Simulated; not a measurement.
# The stack of Hf2NOF MXene under 2H-MoS2, shifted by two thirds of the diagonal between two gates, part 2 of 3

Aim: screening and gap of the neutral stack of Hf2NOF MXene under 2H-MoS2, shifted by two thirds of the diagonal between oppositely charged gates.

Plane-wave DFT, PBE-D3(BJ), built-in PAW.

So far. Step 2 (Relaxation): The lattice constant a goes from 3.199 to 3.173 Å.

## Step 3: Gated layer, displacement field 0

The slab is cut off from its images along the normal. Two sheets of opposite charge stand for the gates, so the stack stays neutral in a displacement field; barriers ahead of the sheets keep electrons from leaking to them. The uncharged case sets the zero.

The cell differs from the one that the last finished run ended in (c 53.167 → 52.004 Å).

input.yaml reads:

```yaml
crystal:
  lattice:
    - [3.1734286977, 0.0, 0.0]
    - [-1.5867143488, 2.7482698693, 0.0]
    - [0.0, 0.0, 52.0036434318]
  atoms:
    - { symbol: F, position: [0.3333333333, 0.6666666667, 0.3951646201] }
    - { symbol: Hf, position: [0.6666666667, 0.3333333333, 0.42205534] }
    - { symbol: "N", position: [0.0, 0.0, 0.4464542301] }
    - { symbol: Hf, position: [0.3333333333, 0.6666666667, 0.4714463281] }
    - { symbol: O, position: [0.6666666667, 0.3333333333, 0.4908776143] }
    - { symbol: S, position: [0.0, 0.0, 0.5448819293] }
    - { symbol: Mo, position: [0.6666666667, 0.3333333333, 0.5748251197] }
    - { symbol: S, position: [0.0, 0.0, 0.6048353799] }
  periodic: [true, true, false]
  symmetry: { detect: true }
kpoints:
  mp_grid: { grid: [30, 30, 1] }
  band_path:
    path: [[0, 0, 0], [0.5, 0, 0], [0.33333333, 0.33333333, 0], [0, 0, 0]]
    npoints: 16
hamiltonian:
  xc: pbe
  dispersion: d3bj
scf:
  occupations: { method: fermi_dirac, width: 0.02585 }
  convergence: { dr2_threshold: 1.0e-10 }
output:
  forces: true
  eigenvalues: true
  dos: { projected: true, e_range: [-3, 3], de: 0.01 }
  write_potential: true
  write_density: true
  volumetric_format: npy
  elf: true
external_charges:
  - { charge: 0, barrier: 10, axis: 3, height: 33.954, sigma: 0.25 }
  - { charge: 0, barrier: 10, axis: 3, height: 18.05, sigma: 0.25 }
```

Run with:

```bash
$ dft run input.yaml --threads 4 --pin off --max-ram 6144MiB --backend cpu --events-out ev --progress --plain --runs-dir out
```

Numbers of over 12 decimals in the logs are rounded to 6 here.

Output:

```text
[...]
Crystal: 8 atoms, lattice volume = 453.547 Å³
Basis set: ecut = 420 eV, 8873 PW (Γ), exchange–correlation on 48×48×720 points (8 copies of the dense FFT grid, shifted against one another)
Bands: 58, of which v1, the nominal top of the filled ones, is band 48 counted from 1 (47 counted from 0)
Symmetry: 6 space group operations
[...]
k-points: 91 of 900 (time reversal used)
[...]
SCF iter   1: F=—  HF=-39974.093327 eV  |F-HF|=—  |Δ(HF+E_count)|=         —  Δρ=3.69e-3  dr2=6.31e-2  ethr=1.77e-3  ⟨swp⟩=13.2  Hψ=38480  notcnv=0  defer=1
[...]
SCF iter  15: F=-39974.091379 eV  HF=-39974.091379 eV  |F-HF|=8.73e-10  |Δ(HF+E_count)|=   1.90e-9  Δρ=8.77e-8  dr2=2.10e-11  ethr=1.00e-12  ⟨swp⟩=23.3  Hψ=57621  notcnv=0
SCF 1 converged in 15 iterations: F = -39974.091379 eV  dr2 = 2.10e-11
[...]
NSCF: frozen V_eff on 49 k-points
[...]
SCF converged after 15 iterations
Free energy (F): -39974.091379 eV
[...]
Internal energy: -39974.088736 eV  (E = F + TS)
E sigma→0 (E₀):  -39974.090058 eV
Entropy (-TS):   -0.002642 eV (-0.330 meV/atom)
Fermi energy:    -4.242029 eV
[...]
--- Forces (eV/Å), atoms and charges each counted from 1 ---
  atom   1  F     -0.00000000    -0.00000000     0.01842948
  atom   2  Hf     0.00000000     0.00000000    -0.00160395
  atom   3  N     -0.00000000    -0.00000000    -0.02147127
  atom   4  Hf     0.00000000     0.00000000     0.01025720
  atom   5  O      0.00000000     0.00000000     0.00541447
  atom   6  S      0.00000000     0.00000000    -0.00066408
  atom   7  Mo    -0.00000000     0.00000000    -0.01109097
  atom   8  S      0.00000000     0.00000000    -0.08015886
  external charge   1     0.00000000     0.00000000     0.09220182
  external charge   2     0.00000000     0.00000000    -0.01131255
  max |Σ_I F_I| component, the external charges' with the atoms': 1.29e-6 eV/Å
--- Band table (eV; the first three rows and the last of 91) ---
  k-point 0: bands = [... 44 lower, -6.5837, -6.5837, -5.0371, -3.9967, -3.7871, -3.7871, -3.2884, -2.2942, ... 6 higher]
  k-point 1: bands = [... 44 lower, -6.6117, -6.4304, -5.0449, -4.0477, -3.7754, -3.7641, -3.2443, -2.3203, ... 6 higher]
  k-point 2: bands = [... 44 lower, -6.6918, -6.2628, -5.0716, -4.1740, -3.7675, -3.6946, -3.1189, -2.3851, ... 6 higher]
  k-point 90: bands = [... 44 lower, -7.8878, -7.2332, -5.0951, -3.7424, -3.5303, -3.3881, -2.5563, -2.0610, ... 6 higher]
```

Run time: 2.9 min. Hardware: 4 threads of Arm Neoverse V1, shared host; peak memory 2.1 GiB.

Numbers from this step:

| Item | Value |
| --- | --- |
| energy at zero smearing | -39974.0901 eV |
| potential beyond the upper barrier and gate, less the barrier, from the Fermi level | 4.901 eV |

Running mean over a fixed 2.7 Å (it still follows the layers) of the planar mean; beyond a gate it holds the 10 eV model barrier. The electron's electrostatic potential energy less the Fermi level by z:

z (Å), electron's electrostatic potential energy less the Fermi level (eV) and a bar from the least value:
```
        4       13.6 #############################
        6       13.6 #############################
        8       13.6 #############################
       10       13.6 #############################
       12       13.6 #############################
       14       13.6 #############################
       16       13.6 #############################
       18        8.7 #######################
       20       -1.5 ############
       22      -11.1 #
       24      -11.8 
       26       -3.4 #########
       28       -3.5 #########
       30      -11.5 
       32       -2.3 ###########
       34       10.0 ########################
       36       14.9 ##############################
       38       14.9 ##############################
       40       14.9 ##############################
       42       14.9 ##############################
       44       14.9 ##############################
       46       14.9 ##############################
       48       14.9 ##############################
```

The density of states has structure finer than the step of the table below, so its rows give means over 0.1 eV, whole bins alone (the curve runs from -3 to 1.99 eV). Peaks (eV: height): -2.70: 6.92, -1.65: 5.23, 1.39: 10.4, 1.44: 11.6, 1.68: 11.9, 1.77: 11.2, 1.93: 8.36.

Density of states against energy, zero at the Fermi level; means over each step:

energy (eV), density of states (states/eV a cell) and a bar:
```
     -2.9        2.7 ######
     -2.8        3.5 #########
     -2.7        5.1 ##############
     -2.6        3.9 ##########
     -2.5        3.1 #######
     -2.4        2.4 #####
     -2.3        2.3 #####
     -2.2        2.0 ####
     -2.1        1.9 ####
     -2.0        2.0 ####
     -1.9        2.5 ######
     -1.8        3.0 #######
     -1.7        3.6 #########
     -1.6        4.4 ############
     -1.5        3.8 ##########
     -1.4        3.6 #########
     -1.3        3.3 ########
     -1.2        2.9 #######
     -1.1        2.6 ######
     -1.0        2.3 #####
     -0.9        2.2 #####
     -0.8        1.6 ###
     -0.7        1.2 #
     -0.6        1.3 ##
     -0.5        1.6 ###
     -0.4        1.2 ##
     -0.3        0.9 #
     -0.2        0.7 
     -0.1        1.1 #
      0.0        1.2 #
      0.1        1.3 ##
      0.2        1.2 ##
      0.3        1.3 ##
      0.4        1.9 ####
      0.5        1.9 ####
      0.6        1.3 ##
      0.7        1.2 ##
      0.8        1.4 ##
      0.9        1.5 ##
      1.0        1.7 ###
      1.1        2.0 ####
      1.2        4.3 ###########
      1.3        5.5 ###############
      1.4        9.0 ##########################
      1.5        3.9 ##########
      1.6        3.8 ##########
      1.7       10.2 ##############################
      1.8        7.8 ######################
      1.9        7.1 ####################
```

Projected DOS per atom over height of the atomic layer and energy from the Fermi level. Layers: F Hf N Hf O S Mo S from below.

Ten even steps from '0' (0.00 states/eV) to '9' (3.43 states/eV), each cell a mean:
```
03020282
02020282
02000292
02000141
02000000
02000000
03000000
02000000
02000000
01000000
02000000
02000000
01000010
01000020
01000140
01000151
00000232
00000202
00000202
00000213
00000434
00000222
```
Columns: height of the atomic layer (Å) from 20.6 to 31.5 (not evenly spaced); rows upwards: energy from the Fermi level (eV) from -2.98 to 1.97.

Electronic bands along the path, in eV, zero at the Fermi level:

| point | band 45 | band 46 | band 47 | band 48 | band 49 | band 50 | band 51 | band 52 |
| --- | --- | --- | --- | --- | --- | --- | --- | --- |
| Γ | -2.34 | -2.34 | -0.80 | 0.25 | 0.45 | 0.45 | 0.95 | 1.95 |
| halfway | -2.62 | -2.14 | -1.56 | -1.09 | 0.82 | 1.39 | 1.54 | 1.77 |
| M | -2.72 | -1.81 | -1.77 | -1.46 | 1.44 | 1.69 | 1.96 | 3.08 |
| halfway | -3.19 | -2.72 | -1.16 | -1.02 | 1.32 | 1.87 | 2.20 | 2.27 |
| K | -3.65 | -2.99 | -0.85 | 0.50 | 0.71 | 0.85 | 1.69 | 2.18 |
| halfway | -2.81 | -1.87 | -1.63 | -0.45 | -0.20 | 1.14 | 1.68 | 1.87 |
| Γ | -2.34 | -2.34 | -0.80 | 0.25 | 0.45 | 0.45 | 0.95 | 1.95 |

Force by atom:

```csv
atom,x (eV/Å),y (eV/Å),z (eV/Å),size
F1,0.0000,0.0000,0.0184,0.0184
Hf2,0.0000,0.0000,-0.0016,0.0016
N3,0.0000,0.0000,-0.0215,0.0215
Hf4,0.0000,0.0000,0.0103,0.0103
O5,0.0000,0.0000,0.0054,0.0054
S6,0.0000,0.0000,-0.0007,0.0007
Mo7,0.0000,0.0000,-0.0111,0.0111
S8,0.0000,0.0000,-0.0802,0.0802
```

ELF in the ca plane at fractional y = 0.333, with atoms of Hf and O and Mo within 0.2 Å of it. It is the smooth field of the valence electrons, not physical close to the nuclei.

Ten even steps from '0' (0.00) to '9' (0.83), each cell a mean:
```
14663233112589730135653465346643100000000000
38998322126989961002224888632210000000000000
59999512237847971001226847832100000000000000
38998322125989950002324788623210000000000000
13553243112478620146653354346653100000000000
21112564222112100478886322478887520000000000
31124674234200001589987433688998631000000000
21122464122123200478885222478886420000000000
```
Columns run along c (16.0 Å, from fractional 0.41 to 0.71 of the cell), rows up along a (3.2 Å). Atoms in or near the plane, at fractional coordinates: Hf at (0.42, 0.67), O at (0.49, 0.67), Mo at (0.57, 0.67).

Valence density in the ca plane at fractional y = 0.333, with atoms of Hf and O and Mo within 0.2 Å of it. It is the smooth field of the valence electrons, not physical close to the nuclei.

Ten steps, logarithmic in the rise over the least value, from '0' (0 e/Å³) to '9' (30 e/Å³), each cell a mean:
```
00000000000000000000002454211111223210000111
00000000000000000000014788511001255420000011
00000000000000000000015899621001366530000012
00000000000000000000014787411001245420000011
00000000000000000000011343211111222210000111
00000000000000000000111111111122211000001122
00000000000000000001111011122223210000001222
00000000000000000000111111111122211000001121
```
Columns run along c (16.0 Å, from fractional 0.25 to 0.56 of the cell), rows up along a (3.2 Å). Atoms in or near the plane, at fractional coordinates: Hf at (0.42, 0.67), O at (0.49, 0.67).

Electrostatic potential energy in the ca plane at fractional y = 0.333, with atoms of Hf and O and Mo within 0.2 Å of it. With pseudopotentials it is smooth inside the atoms' cores, unlike the true potential.

Ten even steps from '0' (-54 eV) to '9' (11 eV), each cell a mean:
```
64334677766667888887776312577788888899999999
52111467777412688888774000167888888899999999
41121467777200588888763000057888888899999999
52112577777423688888774000267888888899999999
65335677666667888887776433577778888899999999
76667777655677888877677767776678888899999999
77777776544567888876667777776678888899999999
76666777655677888877677766776778888899999999
```
Columns run along c (16.0 Å, from fractional 0.41 to 0.71 of the cell; values clipped at the 3rd and 97th percentile), rows up along a (3.2 Å). Atoms in or near the plane, at fractional coordinates: Hf at (0.42, 0.67), O at (0.49, 0.67), Mo at (0.57, 0.67).

There is no gap.

## Step 4: Gated layer, displacement field 0.905 V/nm

Changes to input.yaml since step 3:

```diff
@@ -30,3 +30,2 @@
   eigenvalues: true
-  dos: { projected: true, e_range: [-3, 3], de: 0.01 }
   write_potential: true
@@ -34,5 +33,6 @@
   volumetric_format: npy
-  elf: true
 external_charges:
   - { charge: 0, barrier: 10, axis: 3, height: 33.954, sigma: 0.25 }
+  - { charge: -0.004361, axis: 3, height: 35.454, sigma: 0.33 }
   - { charge: 0, barrier: 10, axis: 3, height: 18.05, sigma: 0.25 }
+  - { charge: 0.004361, axis: 3, height: 16.55, sigma: 0.33 }
```

Output:

```text
[...]
Crystal: 8 atoms, lattice volume = 453.547 Å³
Basis set: ecut = 420 eV, 8873 PW (Γ), exchange–correlation on 48×48×720 points (8 copies of the dense FFT grid, shifted against one another)
Bands: 58, of which v1, the nominal top of the filled ones, is band 48 counted from 1 (47 counted from 0)
Symmetry: 6 space group operations
[...]
k-points: 91 of 900 (time reversal used)
[...]
SCF iter   1: F=—  HF=-39980.400940 eV  |F-HF|=—  |Δ(HF+E_count)|=         —  Δρ=6.40e-2  dr2=2.77e1  ethr=3.10e-3  ⟨swp⟩=13.5  Hψ=38895  notcnv=0  defer=1
[...]
SCF iter  19: F=-39974.084068 eV  HF=-39974.084068 eV  |F-HF|=6.55e-11  |Δ(HF+E_count)|=   4.12e-9  Δρ=1.01e-7  dr2=7.63e-11  ethr=1.00e-12  ⟨swp⟩=29.5  Hψ=59471  notcnv=0
SCF 1 converged in 19 iterations: F = -39974.084068 eV  dr2 = 7.63e-11
[...]
SCF converged after 19 iterations
Free energy (F): -39974.084068 eV
[...]
Internal energy: -39974.081446 eV  (E = F + TS)
E sigma→0 (E₀):  -39974.082757 eV
Entropy (-TS):   -0.002622 eV (-0.328 meV/atom)
Fermi energy:    -4.266577 eV
[...]
--- Forces (eV/Å), atoms and charges each counted from 1 ---
  atom   1  F     -0.00000000    -0.00000000    -0.01532163
  atom   2  Hf     0.00000000     0.00000000     0.02475775
  atom   3  N     -0.00000000     0.00000000    -0.02480885
  atom   4  Hf     0.00000000     0.00000000     0.05422714
  atom   5  O      0.00000000     0.00000000    -0.02866532
  atom   6  S      0.00000000     0.00000000     0.00449304
  atom   7  Mo     0.00000000     0.00000000    -0.01813292
  atom   8  S      0.00000000     0.00000000    -0.07519958
  external charge   1     0.00000000     0.00000000     0.09029249
  external charge   2     0.00000000     0.00000000    -0.00019783
  external charge   3     0.00000000     0.00000000    -0.01164318
  external charge   4     0.00000000     0.00000000     0.00019705
  max |Σ_I F_I| component, the external charges' with the atoms': 1.83e-6 eV/Å
--- Band table (eV; the first three rows and the last of 91) ---
  k-point 0: bands = [... 44 lower, -6.4905, -6.4905, -4.9467, -4.0206, -3.8098, -3.8098, -3.3328, -2.2011, ... 6 higher]
  k-point 1: bands = [... 44 lower, -6.5185, -6.3381, -4.9542, -4.0716, -3.7982, -3.7868, -3.2891, -2.2275, ... 6 higher]
  k-point 2: bands = [... 44 lower, -6.5986, -6.1703, -4.9805, -4.1980, -3.7908, -3.7175, -3.1645, -2.2925, ... 6 higher]
  k-point 90: bands = [... 44 lower, -7.8022, -7.1397, -5.0020, -3.7706, -3.5543, -3.2951, -2.5805, -1.9742, ... 6 higher]
```

Run time: 3 min. Hardware: 4 threads; peak memory 2 GiB.

Numbers from this step:

| Property | Result |
| --- | --- |
| energy at zero smearing | -39974.0828 eV |
| potential beyond the upper barrier and gate, less the barrier, from the Fermi level | 5.300 eV |

The electronic bands at the labelled points (eV, zero at the Fermi level):

```
  point  band 45  band 46  band 47  band 48  band 49  band 50  band 51  band 52
      Γ    -2.22    -2.22    -0.68     0.25     0.46     0.46     0.93     2.07
halfway    -2.51    -2.02    -1.45    -1.09     0.81     1.51     1.66     1.77
      M    -2.60    -1.76    -1.69    -1.34     1.55     1.69     2.07     3.19
halfway    -3.08    -2.60    -1.06    -1.00     1.44     1.87     2.24     2.36
      K    -3.54    -2.87    -0.74     0.50     0.71     0.97     1.69     2.29
halfway    -2.69    -1.75    -1.51    -0.45    -0.20     1.25     1.80     1.99
      Γ    -2.22    -2.22    -0.68     0.25     0.46     0.46     0.93     2.07
```

Force by atom:

| atom | x (eV/Å) | y (eV/Å) | z (eV/Å) | size |
| --- | --- | --- | --- | --- |
| F1 | 0.0000 | 0.0000 | -0.0153 | 0.0153 |
| Hf2 | 0.0000 | 0.0000 | 0.0248 | 0.0248 |
| N3 | 0.0000 | 0.0000 | -0.0248 | 0.0248 |
| Hf4 | 0.0000 | 0.0000 | 0.0542 | 0.0542 |
| O5 | 0.0000 | 0.0000 | -0.0287 | 0.0287 |
| S6 | 0.0000 | 0.0000 | 0.0045 | 0.0045 |
| Mo7 | 0.0000 | 0.0000 | -0.0181 | 0.0181 |
| S8 | 0.0000 | 0.0000 | -0.0752 | 0.0752 |

There is no gap.

Of the bands kept, 2 cross the Fermi level on this path.

## Step 5: Gated layer, displacement field 1.81 V/nm

Changes to input.yaml since step 4:

```diff
@@ -35,4 +35,4 @@
   - { charge: 0, barrier: 10, axis: 3, height: 33.954, sigma: 0.25 }
-  - { charge: -0.004361, axis: 3, height: 35.454, sigma: 0.33 }
+  - { charge: -0.008721, axis: 3, height: 35.454, sigma: 0.33 }
   - { charge: 0, barrier: 10, axis: 3, height: 18.05, sigma: 0.25 }
-  - { charge: 0.004361, axis: 3, height: 16.55, sigma: 0.33 }
+  - { charge: 0.008721, axis: 3, height: 16.55, sigma: 0.33 }
```

Output:

```text
[...]
Crystal: 8 atoms, lattice volume = 453.547 Å³
Basis set: ecut = 420 eV, 8873 PW (Γ), exchange–correlation on 48×48×720 points (8 copies of the dense FFT grid, shifted against one another)
Bands: 58, of which v1, the nominal top of the filled ones, is band 48 counted from 1 (47 counted from 0)
Symmetry: 6 space group operations
[...]
k-points: 91 of 900 (time reversal used)
[...]
--- Band table (eV; the first three rows and the last of 91) ---
  k-point 0: bands = [... 44 lower, -6.3983, -6.3983, -4.8574, -4.0441, -3.8324, -3.8324, -3.3778, -2.1095, ... 6 higher]
  k-point 1: bands = [... 44 lower, -6.4263, -6.2467, -4.8647, -4.0953, -3.8208, -3.8095, -3.3346, -2.1366, ... 6 higher]
  k-point 2: bands = [... 44 lower, -6.5064, -6.0789, -4.8903, -4.2219, -3.8140, -3.7402, -3.2107, -2.2026, ... 6 higher]
  k-point 90: bands = [... 44 lower, -7.7160, -7.0470, -4.9100, -3.7986, -3.5783, -3.2030, -2.6046, -1.8898, ... 6 higher]
[key lines of the parts left out:]
SCF converged after 22 iterations
Free energy (F): -39974.073643 eV
Fermi energy:    -4.290971 eV
```

Wall time 3.2 min (4 threads); peak memory 2 GiB; 13 min of CPU time.

The electronic bands at the labelled points (eV, zero at the Fermi level):

```csv
point,band 45,band 46,band 47,band 48,band 49,band 50,band 51,band 52
Γ,-2.11,-2.11,-0.57,0.25,0.46,0.46,0.91,2.18
halfway,-2.39,-1.91,-1.33,-1.08,0.81,1.62,1.76,1.79
M,-2.49,-1.75,-1.57,-1.23,1.67,1.70,2.19,3.20
halfway,-2.96,-2.49,-1.03,-0.91,1.56,1.87,2.25,2.46
K,-3.42,-2.76,-0.62,0.49,0.71,1.09,1.69,2.40
halfway,-2.57,-1.63,-1.39,-0.45,-0.20,1.37,1.92,2.10
Γ,-2.11,-2.11,-0.57,0.25,0.46,0.46,0.91,2.18
```

There is no gap.

Of the bands kept, 2 cross the Fermi level on this path.

## Step 6: Gated layer, displacement field 2.71 V/nm

Changes to input.yaml since step 5:

```diff
@@ -35,4 +35,4 @@
   - { charge: 0, barrier: 10, axis: 3, height: 33.954, sigma: 0.25 }
-  - { charge: -0.008721, axis: 3, height: 35.454, sigma: 0.33 }
+  - { charge: -0.013082, axis: 3, height: 35.454, sigma: 0.33 }
   - { charge: 0, barrier: 10, axis: 3, height: 18.05, sigma: 0.25 }
-  - { charge: 0.008721, axis: 3, height: 16.55, sigma: 0.33 }
+  - { charge: 0.013082, axis: 3, height: 16.55, sigma: 0.33 }
```

Output:

```text
[...]
Crystal: 8 atoms, lattice volume = 453.547 Å³
Basis set: ecut = 420 eV, 8873 PW (Γ), exchange–correlation on 48×48×720 points (8 copies of the dense FFT grid, shifted against one another)
Bands: 58, of which v1, the nominal top of the filled ones, is band 48 counted from 1 (47 counted from 0)
Symmetry: 6 space group operations
[...]
k-points: 91 of 900 (time reversal used)
[...]
--- Band table (eV; the first three rows and the last of 91) ---
  k-point 0: bands = [... 44 lower, -6.3076, -6.3076, -4.7698, -4.0666, -3.8543, -3.8543, -3.4228, -2.0492, ... 6 higher]
  k-point 1: bands = [... 44 lower, -6.3356, -6.1568, -4.7768, -4.1181, -3.8426, -3.8314, -3.3802, -2.0831, ... 6 higher]
  k-point 2: bands = [... 44 lower, -6.4156, -5.9889, -4.8016, -4.2450, -3.8363, -3.7624, -3.2573, -2.1340, ... 6 higher]
  k-point 90: bands = [... 44 lower, -7.6300, -6.9555, -4.8195, -3.8260, -3.6017, -3.1125, -2.6282, -1.8087, ... 6 higher]
[key lines of the parts left out:]
SCF converged after 22 iterations
Free energy (F): -39974.060108 eV
Fermi energy:    -4.314734 eV
```

Run time: 3.1 min. Hardware: 4 threads; peak memory 2 GiB.

There is no gap.

(Part 2 of 3 ends here.)

[Logs are printed without paths, hosts, clocks, repeated set-up lines and the standing remarks that a program may print on its own settings, such as how far it seeks lower states.]

[Hosts, paths, dates, database ids (printed as entryN), source tags and the programs' standing remarks are cut or masked in the printed files.]

[Maps of the electrostatic potential energy from the program leave out the sawtooth potential of an applied field or a dipole correction, so their vacuum need not be flat; planar profiles and work functions include it.]

[The density of states shown here was stored with 400 of the rows of the run's finer table, so its peaks can read low, often by over a quarter, or be missed, and its means over a window can be off by a tenth or more.]
